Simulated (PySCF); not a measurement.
C2H8F2SSi2 (SMILES C[SiH](C)S[SiH](F)F), singlet, geometry from GFN2-xTB; CASSCF(2,3)/STO-3G run with PySCF.

Here is a job for PySCF.
```python
from pyscf import gto, scf, mcscf
import numpy

mol = gto.M(
    atom='''
Si    1.77742325   -0.35299653   -0.29883036
F     1.38207278   -1.54940118   -1.28482343
F     1.71218736   -1.13066611    1.09828624
S     0.39329061    1.22663632   -0.36377604
Si   -1.36679352    0.35533203    0.63204065
C    -2.66978369    1.72179822    0.49973182
C    -1.87790278   -1.23075110   -0.27317310
H     3.11698511    0.07592184   -0.56973241
H    -0.95257805    0.10563506    2.01419894
H    -2.90580254    1.94332472   -0.53724615
H    -2.32282349    2.64257980    0.95797566
H    -3.58820942    1.42605138    0.99601899
H    -2.04597668   -1.04291762   -1.33140810
H    -2.79475406   -1.63902594    0.14133798
H    -1.11052949   -1.99612446   -0.19618978
''',
    basis='sto-3g',
    verbose=4,
)

mf = scf.RHF(mol)
mf.kernel()
mc = mcscf.CASSCF(mf, 3, 2)
mc.fix_spin_(ss=0.0)
mc.kernel()
occ = numpy.linalg.eigvalsh(mc.fcisolver.make_rdm1(mc.ci, mc.ncas, mc.nelecas))[::-1]
ss = mc.fcisolver.spin_square(mc.ci, mc.ncas, mc.nelecas)[0]
print('natural occupations', occ.round(4), ' <S^2>', round(ss, 4))
```

Output, abridged:

```
PySCF version 2.14.0

[INPUT] verbose = 4
[INPUT] num. atoms = 15
[INPUT] num. electrons = 82
[INPUT] charge = 0
[INPUT] spin (= nelec alpha-beta = 2S) = 0
[INPUT] symmetry False subgroup None
[INPUT] Mole.unit = angstrom
[INPUT] Symbol           X                Y                Z      unit          X                Y                Z       unit  Magmom
[...]
nuclear repulsion = 570.182405273667
number of shells = 35
number of NR pGTOs = 165
number of NR cGTOs = 55
basis = sto-3g
ecp = {}

******** <class 'pyscf.scf.hf.RHF'> ********
method = RHF
initial guess = minao
damping factor = 0
level_shift factor = 0
DIIS = <class 'pyscf.scf.diis.CDIIS'>
diis_start_cycle = 1
diis_space = 8
diis_damp = 0
SCF conv_tol = 1e-09
SCF conv_tol_grad = None
SCF max_cycles = 50
direct_scf = True
direct_scf_tol = 1e-13
Set gradient conv threshold to 3.16228e-05
Initial guess from minao.
init E= -1239.93301585076
[...]
cycle= 1 E= -1239.93135824173  delta_E= 0.00166  |g|= 0.508  |ddm|=  4.4
[...]
cycle= 2 E= -1240.05977147702  delta_E= -0.128  |g|= 0.104  |ddm|= 1.09
[...]
cycle= 3 E= -1240.0650346098  delta_E= -0.00526  |g|= 0.0304  |ddm|= 0.197
[...]
cycle= 4 E= -1240.06577893387  delta_E= -0.000744  |g|= 0.00529  |ddm|= 0.0959
[...]
cycle= 5 E= -1240.06580112986  delta_E= -2.22e-05  |g|= 0.00124  |ddm|= 0.0161
[...]
cycle= 6 E= -1240.06580217383  delta_E= -1.04e-06  |g|= 0.000236  |ddm|= 0.00345
[...]
cycle= 7 E= -1240.06580221175  delta_E= -3.79e-08  |g|= 4.57e-05  |ddm|= 0.000667
[...]
cycle= 8 E= -1240.06580221364  delta_E= -1.89e-09  |g|= 1.15e-05  |ddm|= 0.000159
[...]
cycle= 9 E= -1240.06580221374  delta_E= -1.02e-10  |g|= 2.96e-06  |ddm|= 3.73e-05
[...]
Extra cycle  E= -1240.06580221376  delta_E= -1.61e-11  |g|= 1.34e-06  |ddm|= 6.98e-06
converged SCF energy = -1240.06580221376

******** <class 'pyscf.mcscf.mc1step.CASSCF'> ********
CAS (1e+1e, 3o), ncore = 40, nvir = 12
max_cycle_macro = 50
max_cycle_micro = 4
conv_tol = 1e-07
conv_tol_grad = None
orbital rotation max_stepsize = 0.02
orbital rotation threshold for CI restart = 0.01
augmented hessian ah_max_cycle = 30
augmented hessian ah_conv_tol = 1e-12
augmented hessian ah_linear dependence = 1e-14
augmented hessian ah_level shift = 1e-08
augmented hessian ah_start_tol = 2.5
augmented hessian ah_start_cycle = 3
augmented hessian ah_grad_trust_region = 3
kf_trust_region = 3
kf_interval = 4
ci_response_space = 4
ci_grad_trust_region = 3
with_dep4 0
natorb = False
canonicalization = True
sorting_mo_energy = False
ao2mo_level = 2
internal_rotation = False
******** <class 'pyscf.fci.addons.SpinPenaltyFCISolver'> ********
max. cycles = 50
conv_tol = 1e-08
davidson only = True
linear dependence = 1e-12
level shift = 0.001
max iter space = 12
nroots = 1
pspace_size = 400
spin = None
CASCI E = -1240.06641454304  S^2 = 0.0000000
Set conv_tol_grad to 0.000316228
macro iter   1 ( 17 JK    4 micro), CASSCF E = -1240.06653321086  dE = -1.18667813e-04  S^2 = 0.0000000
               |grad[o]|=0.00145  |grad[c]|=0.0128  |ddm|=0.00672  |maxRot[o]|=0.114
macro iter   2 ( 12 JK    3 micro), CASSCF E = -1240.06660362703  dE = -7.04161687e-05  S^2 = 0.0000000
               |grad[o]|=0.000863  |grad[c]|=0.00527  |ddm|=0.000534  |maxRot[o]|=0.0786
macro iter   3 (  7 JK    2 micro), CASSCF E = -1240.06665338359  dE = -4.97565604e-05  S^2 = 0.0000000
               |grad[o]|=0.000365  |grad[c]|=0.00642  |ddm|=0.00301  |maxRot[o]|=0.0698
macro iter   4 (  7 JK    2 micro), CASSCF E = -1240.06672881761  dE = -7.54340281e-05  S^2 = 0.0000000
               |grad[o]|=0.000414  |grad[c]|=0.00639  |ddm|=0.00344  |maxRot[o]|=0.0698
macro iter   5 (  7 JK    2 micro), CASSCF E = -1240.06682474794  dE = -9.59303306e-05  S^2 = 0.0000000
               |grad[o]|=0.000535  |grad[c]|=0.00631  |ddm|=0.0032  |maxRot[o]|=0.0699
macro iter   6 (  7 JK    2 micro), CASSCF E = -1240.06693705922  dE = -1.12311271e-04  S^2 = 0.0000000
               |grad[o]|=0.000677  |grad[c]|=0.00644  |ddm|=0.00277  |maxRot[o]|=0.0699
macro iter   7 (  7 JK    2 micro), CASSCF E = -1240.06705861859  dE = -1.21559373e-04  S^2 = 0.0000000
               |grad[o]|=0.000805  |grad[c]|=0.00634  |ddm|=0.00216  |maxRot[o]|=0.0699
macro iter   8 ( 21 JK    4 micro), CASSCF E = -1240.06711765607  dE = -5.90374800e-05  S^2 = 0.0000000
               |grad[o]|=0.000912  |grad[c]|= 0.01  |ddm|=0.00347  |maxRot[o]|=0.0546
macro iter   9 ( 21 JK    4 micro), CASSCF E = -1240.06748531854  dE = -3.67662474e-04  S^2 = 0.0000000
               |grad[o]|=0.000863  |grad[c]|=0.0121  |ddm|=0.004  |maxRot[o]|=0.156
macro iter  10 ( 21 JK    4 micro), CASSCF E = -1240.06752344548  dE = -3.81269338e-05  S^2 = 0.0000000
               |grad[o]|=0.00147  |grad[c]|=0.00605  |ddm|=0.00165  |maxRot[o]|=0.0144
macro iter  11 ( 21 JK    4 micro), CASSCF E = -1240.06756045760  dE = -3.70121252e-05  S^2 = 0.0000000
               |grad[o]|=0.00146  |grad[c]|=0.00597  |ddm|=0.00162  |maxRot[o]|=0.0152
macro iter  12 ( 21 JK    4 micro), CASSCF E = -1240.06759699529  dE = -3.65376882e-05  S^2 = 0.0000000
               |grad[o]|=0.00144  |grad[c]|=0.00593  |ddm|=0.00161  |maxRot[o]|=0.0149
macro iter  13 ( 21 JK    4 micro), CASSCF E = -1240.06763290199  dE = -3.59066958e-05  S^2 = 0.0000000
               |grad[o]|=0.00142  |grad[c]|=0.00589  |ddm|=0.00161  |maxRot[o]|=0.0146
macro iter  14 ( 21 JK    4 micro), CASSCF E = -1240.06766804660  dE = -3.51446142e-05  S^2 = 0.0000000
               |grad[o]|=0.0014  |grad[c]|=0.00586  |ddm|=0.0016  |maxRot[o]|=0.0142
macro iter  15 ( 21 JK    4 micro), CASSCF E = -1240.06770232837  dE = -3.42817757e-05  S^2 = 0.0000000
               |grad[o]|=0.00139  |grad[c]|=0.00583  |ddm|=0.0016  |maxRot[o]|=0.0138
macro iter  16 ( 21 JK    4 micro), CASSCF E = -1240.06773567830  dE = -3.33499208e-05  S^2 = 0.0000000
               |grad[o]|=0.00137  |grad[c]|=0.0058  |ddm|=0.00159  |maxRot[o]|=0.0133
[...]
               |grad[o]|=0.00131  |grad[c]|=0.00575  |ddm|=0.00157  |maxRot[o]|=0.0111
macro iter  22 ( 21 JK    4 micro), CASSCF E = -1240.06791621222  dE = -2.80085683e-05  S^2 = 0.0000000
               |grad[o]|=0.0013  |grad[c]|=0.00576  |ddm|=0.00156  |maxRot[o]|=0.0111
macro iter  23 ( 21 JK    4 micro), CASSCF E = -1240.06794362154  dE = -2.74093190e-05  S^2 = 0.0000000
               |grad[o]|=0.00129  |grad[c]|=0.00577  |ddm|=0.00156  |maxRot[o]|=0.0111
macro iter  24 ( 21 JK    4 micro), CASSCF E = -1240.06797057962  dE = -2.69580805e-05  S^2 = 0.0000000
               |grad[o]|=0.00129  |grad[c]|=0.00579  |ddm|=0.00155  |maxRot[o]|=0.0112
macro iter  25 ( 21 JK    4 micro), CASSCF E = -1240.06799725473  dE = -2.66751031e-05  S^2 = 0.0000000
               |grad[o]|=0.00128  |grad[c]|=0.00582  |ddm|=0.00155  |maxRot[o]|=0.0113
macro iter  26 ( 21 JK    4 micro), CASSCF E = -1240.06802383724  dE = -2.65825142e-05  S^2 = 0.0000000
               |grad[o]|=0.00128  |grad[c]|=0.00586  |ddm|=0.00154  |maxRot[o]|=0.0115
macro iter  27 ( 21 JK    4 micro), CASSCF E = -1240.06805054036  dE = -2.67031194e-05  S^2 = 0.0000000
               |grad[o]|=0.00128  |grad[c]|=0.00591  |ddm|=0.00154  |maxRot[o]|=0.0117
macro iter  28 ( 21 JK    4 micro), CASSCF E = -1240.06807760064  dE = -2.70602807e-05  S^2 = 0.0000000
               |grad[o]|=0.00128  |grad[c]|=0.00597  |ddm|=0.00153  |maxRot[o]|=0.0119
macro iter  29 ( 21 JK    4 micro), CASSCF E = -1240.06810527887  dE = -2.76782250e-05  S^2 = 0.0000000
               |grad[o]|=0.00128  |grad[c]|=0.00604  |ddm|=0.00153  |maxRot[o]|=0.0123
macro iter  30 ( 21 JK    4 micro), CASSCF E = -1240.06813386069  dE = -2.85818273e-05  S^2 = 0.0000000
               |grad[o]|=0.00129  |grad[c]|=0.00612  |ddm|=0.00152  |maxRot[o]|=0.0127
macro iter  31 ( 21 JK    4 micro), CASSCF E = -1240.06816365676  dE = -2.97960655e-05  S^2 = 0.0000000
               |grad[o]|=0.0013  |grad[c]|=0.00622  |ddm|=0.00152  |maxRot[o]|=0.0131
macro iter  32 ( 21 JK    4 micro), CASSCF E = -1240.06819500178  dE = -3.13450196e-05  S^2 = 0.0000000
               |grad[o]|=0.00131  |grad[c]|=0.00633  |ddm|=0.00151  |maxRot[o]|=0.0136
macro iter  33 ( 21 JK    4 micro), CASSCF E = -1240.06822825177  dE = -3.32499942e-05  S^2 = 0.0000000
               |grad[o]|=0.00132  |grad[c]|=0.00646  |ddm|=0.00151  |maxRot[o]|=0.0142
macro iter  34 ( 21 JK    4 micro), CASSCF E = -1240.06826377865  dE = -3.55268817e-05  S^2 = 0.0000000
               |grad[o]|=0.00134  |grad[c]|=0.00661  |ddm|=0.00151  |maxRot[o]|=0.0149
macro iter  35 ( 21 JK    4 micro), CASSCF E = -1240.06830196093  dE = -3.81822795e-05  S^2 = 0.0000000
               |grad[o]|=0.00137  |grad[c]|=0.00677  |ddm|=0.0015  |maxRot[o]|=0.0156
macro iter  36 ( 21 JK    4 micro), CASSCF E = -1240.06834316898  dE = -4.12080508e-05  S^2 = 0.0000000
               |grad[o]|=0.00139  |grad[c]|=0.00695  |ddm|=0.0015  |maxRot[o]|=0.0164
macro iter  37 ( 21 JK    4 micro), CASSCF E = -1240.06838774255  dE = -4.45735629e-05  S^2 = 0.0000000
               |grad[o]|=0.00143  |grad[c]|=0.00714  |ddm|=0.0015  |maxRot[o]|=0.0172
macro iter  38 ( 21 JK    4 micro), CASSCF E = -1240.06843595425  dE = -4.82117036e-05  S^2 = 0.0000000
               |grad[o]|=0.00147  |grad[c]|=0.00736  |ddm|=0.0015  |maxRot[o]|=0.018
macro iter  39 ( 21 JK    4 micro), CASSCF E = -1240.06848796092  dE = -5.20066708e-05  S^2 = 0.0000000
               |grad[o]|=0.00151  |grad[c]|=0.00758  |ddm|=0.0015  |maxRot[o]|=0.0187
macro iter  40 ( 21 JK    4 micro), CASSCF E = -1240.06854374953  dE = -5.57886126e-05  S^2 = 0.0000000
               |grad[o]|=0.00156  |grad[c]|=0.00781  |ddm|=0.00151  |maxRot[o]|=0.0193
macro iter  41 ( 21 JK    4 micro), CASSCF E = -1240.06860303411  dE = -5.92845749e-05  S^2 = 0.0000000
               |grad[o]|=0.00162  |grad[c]|=0.00805  |ddm|=0.00152  |maxRot[o]|=0.0198
macro iter  42 ( 21 JK    4 micro), CASSCF E = -1240.06866518731  dE = -6.21531983e-05  S^2 = 0.0000000
               |grad[o]|=0.00168  |grad[c]|=0.00829  |ddm|=0.00153  |maxRot[o]|= 0.02
macro iter  43 ( 21 JK    4 micro), CASSCF E = -1240.06923496140  dE = -5.69774089e-04  S^2 = 0.0000000
               |grad[o]|=0.00175  |grad[c]|=0.00924  |ddm|=0.000885  |maxRot[o]|=0.0751
macro iter  44 ( 12 JK    3 micro), CASSCF E = -1240.07042206245  dE = -1.18710105e-03  S^2 = 0.0000000
               |grad[o]|=0.0029  |grad[c]|=0.0189  |ddm|=0.0108  |maxRot[o]|=0.149
macro iter  45 ( 21 JK    4 micro), CASSCF E = -1240.07361234741  dE = -3.19028496e-03  S^2 = 0.0000000
               |grad[o]|=0.00509  |grad[c]|=0.0181  |ddm|=0.00673  |maxRot[o]|=0.178
macro iter  46 ( 21 JK    4 micro), CASSCF E = -1240.07584458925  dE = -2.23224184e-03  S^2 = 0.0000000
               |grad[o]|=0.00761  |grad[c]|=0.00998  |ddm|=0.00549  |maxRot[o]|=0.147
macro iter  47 ( 21 JK    4 micro), CASSCF E = -1240.07651766913  dE = -6.73079882e-04  S^2 = 0.0000000
               |grad[o]|=0.00449  |grad[c]|=0.00361  |ddm|=0.00349  |maxRot[o]|=0.268
macro iter  48 ( 21 JK    4 micro), CASSCF E = -1240.07685812951  dE = -3.40460379e-04  S^2 = 0.0000000
               |grad[o]|=0.00278  |grad[c]|=0.00219  |ddm|=0.00272  |maxRot[o]|= 0.31
macro iter  49 ( 21 JK    4 micro), CASSCF E = -1240.07699310885  dE = -1.34979334e-04  S^2 = 0.0000000
               |grad[o]|=0.00163  |grad[c]|=0.00103  |ddm|=0.000995  |maxRot[o]|=0.276
macro iter  50 ( 18 JK    4 micro), CASSCF E = -1240.07703031660  dE = -3.72077532e-05  S^2 = 0.0000000
               |grad[o]|=0.000864  |grad[c]|=0.00067  |ddm|=0.00123  |maxRot[o]|=0.193
1-step CASSCF not converged,  50 macro (955 JK 188 micro) steps
CASSCF canonicalization
Density matrix diagonal elements [1.97856194 0.00449625 0.01694181]
CASSCF energy = -1240.07703031660
CASCI E = -1240.07703031660  E(CI) = -1.24936091881727  S^2 = 0.0000000
natural occupations [1.9788e+00 2.0800e-02 4.0000e-04]  <S^2> 0.0
```

The run did not converge; its last values are not results.
